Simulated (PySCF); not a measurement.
Gas-phase reaction: 3 Si(NH₂)₄ → 5 NH₃ + 2 N₂ + 3 H₂SiNH

Energies from PySCF, thermal terms from the rigid-rotor harmonic-oscillator model, ideal gas at 1 bar. † marks an energy on the PBE0/def2-TZVP geometry and frequencies; other levels use their own. 6-31G* has spherical d functions here. All species are closed-shell singlets. B3LYP is the form with VWN-RPA correlation. Si(NH₂)₄, H₂SiNH: computed as isolated molecules; such fragments, hydroxides, amides, oligomers or adducts are transient or little studied in the gas. The harmonic model lacks anharmonicity and excited electronic states, which grow with temperature; levels with a mode under 35 cm⁻¹ are left out. Internal rotation in Si(NH₂)₄ is treated as a harmonic vibration of one conformer, which makes the entropy rough.

ΔH° and ΔS° at 298 K: B3LYP/6-31G* 1217 kJ, 1078 J/K; HF/6-31G* 1244 kJ, 1087 J/K; M06-2X/def2-TZVP† 1487 kJ, 1074 J/K.

**Question.** With the heat capacities included, give log10 K (1 bar) at 600, 800, 1400, 1600, 1800 K from B3LYP/6-31G*, HF/6-31G*, M06-2X/def2-TZVP†.

**Answer.** 
| T (K) | B3LYP/6-31G* | HF/6-31G* | M06-2X/def2-TZVP† |
|---|---|---|---|
| 600 | -50.2 | -52.1 | -74.0 |
| 800 | -24.4 | -25.6 | -42.2 |
| 1400 | 7.9 | 7.5 | -2.3 |
| 1600 | 13.1 | 12.8 | 4.1 |
| 1800 | 17.1 | 16.9 | 9.1 |
